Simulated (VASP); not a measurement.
**LaIr5: cell size against the level of theory**

Aim: relax LaIr5 at several levels and hold each cell against experiment. The levels: PBEsol, LDA, PBE, r2SCAN and PBEsol + D3(BJ). The start is a cell from a database of measured crystal structures.

Program: VASP 6.6.1. Level of theory: PBEsol; plane waves and PAW (La, Ir), in the first sound run; inputs show where later runs differ. Results are calculated unless marked as measured.

**1. Starting point**

Before any relaxation, the start is as follows. Symmetry: P6/mmm, No. 191, hexagonal system. Conventional cell: a = 5.385 Å, b = 5.385 Å, c = 4.213 Å, α = 90.00°, β = 90.00°, γ = 120.00°. Nearest to La lie 18 Ir at 3.11 to 3.42 Å. Nearest to Ir lie 8 Ir at 2.62 to 2.69 Å and 4 La at 3.42 Å. Nearest to Ir lie 9 Ir at 2.62 to 3.11 Å and 3 La at 3.11 Å. Farther neighbours are not listed.

**2. Relaxation with PBEsol**

The start need not lie at this functional's minimum. ISIF = 3 frees volume, shape and positions, and EDIFFG sets the threshold on forces and stress at which the search stops. PBEsol restores the gradient expansion of exchange and is tuned for the cells of solids.

INCAR

```
SYSTEM = LaIr5
PREC = Accurate
ENCUT = 520
EDIFF = 1E-06
NELM = 100
ISMEAR = -1
SIGMA = 0.05
LREAL = .FALSE.
ALGO = Normal
GGA = PS
NBANDS = 34
LASPH = .TRUE.
LORBIT = 11
LWAVE = .FALSE.
LCHARG = .FALSE.
KPAR = 2
IBRION = 2
NSW = 60
ISIF = 3
EDIFFG = -0.01
```

POSCAR

```
LaIr5
1.0
    5.3850000000      0.0000000000      0.0000000000
   -2.6925000000      4.6635467994      0.0000000000
    0.0000000000      0.0000000000      4.2130000000
La Ir
1 5
Direct
    0.0000000000      0.0000000000      0.0000000000
    0.5000000000      0.0000000000      0.5000000000
    0.5000000000      0.5000000000      0.5000000000
    0.0000000000      0.5000000000      0.5000000000
    0.3333333333      0.6666666667      0.0000000000
    0.6666666667      0.3333333333      0.0000000000
```

KPOINTS

```
Automatic mesh
0
Gamma
4 4 5
0 0 0
```

Potentials, in the order of the species: La and Ir (PBE family, release 64).

Command:

```sh
> mpirun -np 2 vasp_std
```

Output:

```text
[banner, memory and clock lines left out]
running    2 mpi-ranks, on    1 nodes
 distrk:  each k-point on    1 cores,    2 groups
 distr:  one band on    1 cores,    1 groups

 POSCAR found type information on POSCAR LaIr
 POSCAR found :  2 types and       6 ions
|                                                                             |
|               ----> ADVICE to this user running VASP <----                  |
|                                                                             |
|     You enforced a specific xc type in the INCAR file but a different       |
|     [... a line on the potential file left out ...]
|     I HOPE YOU KNOW WHAT YOU ARE DOING!                                     |
|                                                                             |

 LDA part: xc-table for (Slater+PW92), standard interpolation
 POSCAR, INCAR and KPOINTS ok, starting setup
 FFT: planning ... GRIDC
 FFT: planning ... GRID_SOFT
 FFT: planning ... GRID
 WAVECAR not read
 entering main loop
       N       E                     dE             d eps       ncg     rms          rms(c)
DAV:   1     0.535321061125E+03    0.53532E+03   -0.23198E+04   848   0.225E+03
DAV:   2     0.414632261740E+02   -0.49386E+03   -0.47257E+03   912   0.489E+02
DAV:   3    -0.428507253929E+02   -0.84314E+02   -0.79734E+02  1062   0.189E+02
DAV:   4    -0.586148199103E+02   -0.15764E+02   -0.14593E+02  1494   0.601E+01
DAV:   5    -0.609918500851E+02   -0.23770E+01   -0.23020E+01  1328   0.194E+01    0.321E+01
DAV:   6    -0.572856830640E+02    0.37062E+01   -0.99670E+01  1544   0.890E+01    0.131E+01
DAV:   7    -0.567933912933E+02    0.49229E+00   -0.19475E+01  1522   0.429E+01    0.890E+00
DAV:   8    -0.559726267588E+02    0.82076E+00   -0.41804E+00  1536   0.206E+01    0.515E+00
DAV:   9    -0.558565273269E+02    0.11610E+00   -0.25773E+00  1360   0.119E+01    0.173E+00
DAV:  10    -0.557611261171E+02    0.95401E-01   -0.84623E-01  1478   0.827E+00    0.391E-01
DAV:  11    -0.557631737434E+02   -0.20476E-02   -0.22706E-02  1248   0.108E+00    0.166E-01
DAV:  12    -0.557631716555E+02    0.20880E-05   -0.23134E-03  1580   0.401E-01    0.678E-02
DAV:  13    -0.557631592634E+02    0.12392E-04   -0.80877E-04  1384   0.234E-01    0.238E-02
DAV:  14    -0.557631685551E+02   -0.92916E-05   -0.99887E-05  1550   0.527E-02    0.157E-02
DAV:  15    -0.557631701635E+02   -0.16085E-05   -0.13869E-05  1232   0.182E-02    0.866E-03
DAV:  16    -0.557631706606E+02   -0.49705E-06   -0.19237E-05  1428   0.260E-02    0.286E-03
DAV:  17    -0.557631709501E+02   -0.28955E-06   -0.45236E-06   992   0.103E-02
   1 F= -.55763171E+02 E0= -.55728515E+02  d E =-.557632E+02
 curvature:   0.00 expect dE= 0.000E+00 dE for cont linesearch  0.000E+00
 trial: gam= 0.00000 g(F)=  0.825E-49 g(S)=  0.145E+00 ort = 0.000E+00 (trialstep = 0.100E+01)
 search vector abs. value=  0.145E+00
 bond charge predicted
       N       E                     dE             d eps       ncg     rms          rms(c)
DAV:   1    -0.561390438615E+02   -0.37587E+00   -0.22331E+01   944   0.400E+01    0.297E+00
DAV:   2    -0.558916887338E+02    0.24736E+00   -0.93314E-01  1292   0.954E+00    0.151E+00
DAV:   3    -0.558442545312E+02    0.47434E-01   -0.20149E-01  1454   0.353E+00    0.867E-01
DAV:   4    -0.558340891389E+02    0.10165E-01   -0.11651E-01  1440   0.310E+00    0.568E-01
DAV:   5    -0.558281426914E+02    0.59464E-02   -0.25005E-02  1408   0.156E+00    0.143E-01
DAV:   6    -0.558282043025E+02   -0.61611E-04   -0.27422E-03  1408   0.395E-01    0.756E-02
DAV:   7    -0.558281646170E+02    0.39685E-04   -0.25978E-04  1414   0.128E-01    0.230E-02
DAV:   8    -0.558281648660E+02   -0.24898E-06   -0.50591E-05  1512   0.486E-02    0.902E-03
DAV:   9    -0.558281652156E+02   -0.34960E-06   -0.46507E-06  1100   0.151E-02
   2 F= -.55828165E+02 E0= -.55795665E+02  d E =-.649943E-01
[...]
3 F= -.55830853E+02 E0= -.55798355E+02  d E =-.676825E-01
[...]
4 F= -.55830844E+02 E0= -.55798341E+02  d E =-.676731E-01
[...]
5 F= -.55827525E+02 E0= -.55795411E+02  d E =0.331859E-02
 trial-energy change:    0.003319  1 .order    0.003392   -0.003649    0.010432
 step:   0.2562(harm=  0.2504)  dis= 0.00000  next Energy=   -55.831329 (dE=-0.485E-03)
 bond charge predicted
       N       E                     dE             d eps       ncg     rms          rms(c)
DAV:   1    -0.558466656659E+02   -0.19141E-01   -0.53039E-01   830   0.700E+00    0.100E+00
DAV:   2    -0.558333176498E+02    0.13348E-01   -0.50106E-02  1144   0.261E+00    0.366E-01
DAV:   3    -0.558322259726E+02    0.10917E-02   -0.11851E-02  1398   0.999E-01    0.246E-01
DAV:   4    -0.558314238082E+02    0.80216E-03   -0.57076E-03  1516   0.736E-01    0.126E-01
DAV:   5    -0.558313325233E+02    0.91285E-04   -0.85243E-04  1390   0.250E-01    0.358E-02
DAV:   6    -0.558313286328E+02    0.38905E-05   -0.11145E-04  1446   0.767E-02    0.273E-02
DAV:   7    -0.558313318532E+02   -0.32204E-05   -0.52897E-05  1390   0.630E-02    0.115E-02
DAV:   8    -0.558313305109E+02    0.13423E-05   -0.11051E-05  1216   0.278E-02    0.428E-03
DAV:   9    -0.558313311341E+02   -0.62325E-06   -0.46820E-06  1160   0.116E-02
   6 F= -.55831331E+02 E0= -.55798931E+02  d E =-.487050E-03
 curvature:  -0.13 expect dE=-0.218E-05 dE for cont linesearch -0.165E-07
 trial: gam= 0.00385 g(F)=  0.194E-48 g(S)=  0.172E-04 ort = 0.223E-04 (trialstep = 0.824E+00)
 search vector abs. value=  0.174E-04
 reached required accuracy - stopping structural energy minimisation
```

Elapsed: 70 s, on 2 MPI ranks of Intel Xeon 6975P-C (Granite Rapids), shared host; peak memory 0.46 GiB; 2.3 min of CPU time.

Lines that name or quote the potential files are left out of all logs, and their timing lines are given in words.

Parts of OUTCAR (step 2):

```text
ion  position               nearest neighbor table
   1  0.000  0.000  0.000-   5 3.11   6 3.11   6 3.11   5 3.11   6 3.11   5 3.11   2 3.42   2 3.42
                             2 3.42   2 3.42   4 3.42   4 3.42   4 3.42   3 3.42   3 3.42   4 3.42
   2  0.500  0.000  0.500-   5 2.62   6 2.62   5 2.62   6 2.62   3 2.69   4 2.69   3 2.69   4 2.69
                             1 3.42   1 3.42   1 3.42   1 3.42
   3  0.500  0.500  0.500-   5 2.62   6 2.62   5 2.62   6 2.62   4 2.69   4 2.69   2 2.69   2 2.69
                             1 3.42   1 3.42   1 3.42   1 3.42
   4  0.000  0.500  0.500-   5 2.62   6 2.62   5 2.62   6 2.62   3 2.69   3 2.69   2 2.69   2 2.69
                             1 3.42   1 3.42   1 3.42   1 3.42
   5  0.333  0.667  0.000-   4 2.62   4 2.62   2 2.62   2 2.62   3 2.62   3 2.62   1 3.11   6 3.11
                             6 3.11   1 3.11   1 3.11   6 3.11
   6  0.667  0.333  0.000-   4 2.62   4 2.62   2 2.62   2 2.62   3 2.62   3 2.62   5 3.11   1 3.11
                             5 3.11   1 3.11   1 3.11   5 3.11

  LATTYP: Found a hexagonal cell.
 ALAT       =     5.3850000000
 C/A-ratio  =     0.7823584030

 Subroutine GETGRP returns: Found 24 space group operations
 (whereof 24 operations were pure point group operations)

The static configuration has the point symmetry D_6h.

 Found     12 irreducible k-points:

   k-points           NKPTS =     12   k-points in BZ     NKDIM =     12   number of bands    NBANDS=     34

   dimension x,y,z NGX =    40 NGY =   40 NGZ =   32
   dimension x,y,z NGXF=    80 NGYF=   80 NGZF=   64

   ENCUT  =  520.0 eV  38.22 Ry    6.18 a.u.  10.01 10.01  7.83*2*pi/ulx,y,z

   NELECT =      56.0000    total number of electrons

 k-points in reciprocal lattice and weights: Automatic mesh
   0.00000000  0.00000000  0.00000000       0.013
   0.25000000 -0.00000000  0.00000000       0.075
   0.50000000 -0.00000000  0.00000000       0.038
   0.25000000  0.25000000  0.00000000       0.075
   0.00000000  0.00000000  0.20000000       0.025
   0.25000000 -0.00000000  0.20000000       0.150
   0.50000000 -0.00000000  0.20000000       0.075
   0.25000000  0.25000000  0.20000000       0.150
   0.00000000  0.00000000  0.40000000       0.025
   0.25000000 -0.00000000  0.40000000       0.150
   0.50000000 -0.00000000  0.40000000       0.075
   0.25000000  0.25000000  0.40000000       0.150

 average (electrostatic) potential at core
       1 -93.7673       2 -49.3224       3 -49.3224       4 -49.3224       5 -49.0328
       6 -49.0328

 E-fermi :   8.8917

 k-point     1 :       0.0000    0.0000    0.0000
  band No.  band energies     occupation
    ...
     23       8.0861      2.00000
     24       8.0861      2.00000
     25       8.2380      2.00000
     26       8.6754      1.97393
     27       8.6754      1.97393
     28       9.8042      0.00000
     29      10.3817      0.00000
     30      10.8997      0.00000
     31      10.8997      0.00000
     32      11.0491      0.00000
    ...

 k-point     2 :       0.2500   -0.0000    0.0000
  band No.  band energies     occupation
    ...
     24       8.0279      2.00000
     25       8.1389      2.00000
     26       8.4464      1.99973
     27       8.5095      1.99904
     28       8.6324      1.98887
     29       9.1554      0.01020
     30       9.2569      0.00135
     31      10.3688      0.00000
     32      10.8977      0.00000
     33      11.9262      0.00000
    ...

 k-point     3 :       0.5000   -0.0000    0.0000
  band No.  band energies     occupation
    ...
     26       8.0007      2.00000
     27       8.2653      1.99999
     28       8.2923      1.99999
     29       8.4610      1.99964
     30       8.7273      1.92811
     31       9.7584      0.00000
     32      10.8978      0.00000
     33      12.1209      0.00000
     34      12.2590      0.00000

  Total       -0.0192187     -0.0192187      0.0374000      0.0000000      0.0000000      0.0000000
  in kB       -0.2930957     -0.2930957      0.5703693      0.0000000      0.0000000      0.0000000
  external PRESSURE =      -0.0052740 kB  Pullay stress =       0.0000000 kB

  energy-cutoff  :      520.00
  volume of cell :      105.06
      direct lattice vectors                 reciprocal lattice vectors
     5.310685705  0.000000000  0.000000000     0.188299601  0.108714825 -0.000000000
    -2.655342852  4.599188732  0.000000000    -0.000000000  0.217429651 -0.000000000
     0.000000000  0.000000000  4.301239512     0.000000000 -0.000000000  0.232491122

 POSITION                                       TOTAL-FORCE (eV/Angst)
 -----------------------------------------------------------------------------------
      0.00000      0.00000      0.00000         0.000000      0.000000      0.000000
      2.65534      0.00000      2.15062         0.000000     -0.000000      0.000000
      1.32767      2.29959      2.15062         0.000000     -0.000000      0.000000
     -1.32767      2.29959      2.15062         0.000000      0.000000      0.000000
     -0.00000      3.06613      0.00000         0.000000      0.000000     -0.000000
      2.65534      1.53306      0.00000        -0.000000     -0.000000      0.000000
 -----------------------------------------------------------------------------------
    total drift:                               -0.000000     -0.000000     -0.000000

  FREE ENERGIE OF THE ION-ELECTRON SYSTEM (eV)
  ---------------------------------------------------
  free  energy   TOTEN  =       -55.8313311341 eV

  energy  without entropy=      -55.7665313141  energy(sigma->0) =      -55.79893122

 reached required accuracy - stopping structural energy minimisation

 total charge
# of ion       s       p       d       f       tot
--------------------------------------------------
    1        2.045   5.633   0.744   0.193   8.616
    2        0.731   0.667   6.978   0.000   8.376
    3        0.731   0.667   6.978   0.000   8.376
    4        0.731   0.667   6.978   0.000   8.376
    5        0.706   0.609   7.059   0.000   8.374
    6        0.706   0.609   7.059   0.000   8.374
--------------------------------------------------
tot          5.648   8.854  35.796   0.193  50.492

[... 3 further parts left out ...]
```

The k-mesh is coarse for a metal. The PAW data sets were made with PBE, which is usual practice but a small mismatch for other functionals. The run keeps the 24 symmetry operations of its start, so it cannot find a distortion of lower symmetry.

Relaxation path:

```
step  energy less that of the first step (eV)  largest force (eV/Å)  pressure (GPa)  volume (Å³)
   1                                   0.0000                0.0000           -0.32       105.80
   2                                  -0.0650                0.0000           -0.57       105.21
   3                                  -0.0677                0.0000           -0.60       105.30
   4                                  -0.0677                0.0000           -0.60       105.32
   5                                  -0.0644                0.0000            1.74       104.34
   6                                  -0.0682                0.0000            0.00       105.06
```

```
conventional cell, symmetrised  before  after  change
                         a (Å)   5.385  5.311  -1.4 %
                         b (Å)   5.385  5.311  -1.4 %
                         c (Å)   4.213  4.301  +2.1 %
              volume (Å³/atom)   17.63  17.51  -0.7 %
```

The relaxed structure:

```xyz
6
Lattice="5.3107 0.0000 0.0000 -2.6553 4.5992 0.0000 0.0000 0.0000 4.3012" Properties=species:S:1:pos:R:3 pbc="T T T"
La    0.0000    0.0000    0.0000
Ir    2.6553    0.0000    2.1506
Ir    1.3277    2.2996    2.1506
Ir   -1.3277    2.2996    2.1506
Ir    0.0000    3.0661    0.0000
Ir    2.6553    1.5331    0.0000
```

Numbers from this step:

- electrons: 56
- bands: 34
- irreducible k-points: 12
- symmetry operations: 24
- free energy (TOTEN): -55.8313 eV
- energy at zero smearing: -55.7989 eV
- Fermi energy: 8.892 eV
- pressure: -5.27e-4 GPa
- metallic: yes
- SCF cycles over all ionic steps: 59

It ends with forces that vanish by symmetry and a pressure of 0.00 GPa. The volume lies -0.7 % from that of the database's start, which holds the thermal and zero-point expansion of its experiment. The conventional cell has a = 5.311 and c = 4.301 Å.

(Continued in part 2 of 3.)

[Lines on the potential files, build, host, timing and source positions are cut from VASP's logs without a mark.]

[Logs are printed without paths, hosts, clocks, repeated set-up lines and the standing remarks that a program may print on its own settings, such as how far it seeks lower states.]

[Hosts, paths, dates, database ids (printed as entryN), source tags and the programs' standing remarks are cut or masked in the printed files.]

[A measured line is paired with the nearest computed mode of its activity, which favours agreement.]

[In band tables of VASP the shares of atoms and orbitals are scaled to a sum of 1 inside the atoms' spheres.]
